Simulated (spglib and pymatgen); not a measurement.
Space group Ibam (No. 72); a = 7.2673 Å, b = 14.2829 Å, c = 7.0346 Å, α = β = γ = 90.00°

```csv
atom,site,symmetry,x,y,z
Ba,8j,..m,0.2962,0.3633,0.0000
Zn,4b,222,0.0000,0.5000,0.2500
Sb,8j,..m,0.2952,0.1102,0.0000
```

### Question
List all atoms of the conventional cell.

### Answer
20 atoms, in fractional coordinates:

```json
[
 {"atom": "Ba", "x": "0.2038", "y": "0.1367", "z": "0.5000"},
 {"atom": "Ba", "x": "0.2038", "y": "0.8633", "z": "0.0000"},
 {"atom": "Ba", "x": "0.2962", "y": "0.3633", "z": "0.0000"},
 {"atom": "Ba", "x": "0.2962", "y": "0.6367", "z": "0.5000"},
 {"atom": "Ba", "x": "0.7038", "y": "0.3633", "z": "0.5000"},
 {"atom": "Ba", "x": "0.7038", "y": "0.6367", "z": "0.0000"},
 {"atom": "Ba", "x": "0.7962", "y": "0.1367", "z": "0.0000"},
 {"atom": "Ba", "x": "0.7962", "y": "0.8633", "z": "0.5000"},
 {"atom": "Zn", "x": "0.0000", "y": "0.5000", "z": "0.2500"},
 {"atom": "Zn", "x": "0.0000", "y": "0.5000", "z": "0.7500"},
 {"atom": "Zn", "x": "0.5000", "y": "0.0000", "z": "0.2500"},
 {"atom": "Zn", "x": "0.5000", "y": "0.0000", "z": "0.7500"},
 {"atom": "Sb", "x": "0.2048", "y": "0.3898", "z": "0.5000"},
 {"atom": "Sb", "x": "0.2048", "y": "0.6102", "z": "0.0000"},
 {"atom": "Sb", "x": "0.2952", "y": "0.1102", "z": "0.0000"},
 {"atom": "Sb", "x": "0.2952", "y": "0.8898", "z": "0.5000"},
 {"atom": "Sb", "x": "0.7048", "y": "0.1102", "z": "0.5000"},
 {"atom": "Sb", "x": "0.7048", "y": "0.8898", "z": "0.0000"},
 {"atom": "Sb", "x": "0.7952", "y": "0.3898", "z": "0.0000"},
 {"atom": "Sb", "x": "0.7952", "y": "0.6102", "z": "0.5000"}
]
```

Coordinates from mp-1079149 of the Materials Project (computed, not measured). (spglib and pymatgen; tolerance 0.01 Å.)
